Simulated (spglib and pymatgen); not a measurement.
**Rb(Nb$_{3}$Se$_{4}$)$_{2}$ in P-3**

Space group P-3 (No. 147); a = b = 10.243 Å, c = 3.517 Å, α = β = 90.00°, γ = 120.00°

```
atom  site  symmetry       x       y       z
----  ----  --------  ------  ------  ------
Rb      1a      -3..  0.0000  0.0000  0.0000
Nb      6g         1  0.4876  0.1039  0.2487
Se      6g         1  0.3436  0.2829  0.2530
Se      2d       3..  0.3333  0.6667  0.2510
```

In the conventional cell, repeated periodically, the Nb atom at (0.4876, 0.1039, 0.2487) of the first cell is replaced by Sc; no atom relaxes.

### Question
Give the symmetry of the changed crystal and its independent sites.

### Answer
Triclinic, point group 1 (order 1, from 6), Pearson symbol aP15. Sites in one of the equivalent settings:

Space group P1 (No. 1); a = 3.5165 Å, b = c = 10.2434 Å, α = 120.00°, β = γ = 90.00°

```csv
atom,site,symmetry,x,y,z
Rb,1a,1,0.0000,0.0000,0.0000
Nb,1a,1,0.7513,0.1039,0.6163
Nb,1a,1,0.2487,0.8961,0.3837
Nb,1a,1,0.7513,0.3837,0.4876
Nb,1a,1,0.2487,0.6163,0.5124
Nb,1a,1,0.7513,0.5124,0.8961
Sc,1a,1,0.2487,0.4876,0.1039
Se,1a,1,0.7470,0.2829,0.9393
Se,1a,1,0.2530,0.7171,0.0607
Se,1a,1,0.7470,0.0607,0.3436
Se,1a,1,0.2530,0.9393,0.6564
Se,1a,1,0.7470,0.6564,0.7171
Se,1a,1,0.2530,0.3436,0.2829
Se,1a,1,0.7490,0.6667,0.3333
Se,1a,1,0.2510,0.3333,0.6667
```

Structure: Materials Project mp-1219672, relaxed with DFT. Worked out with spglib and pymatgen to 0.01 Å.
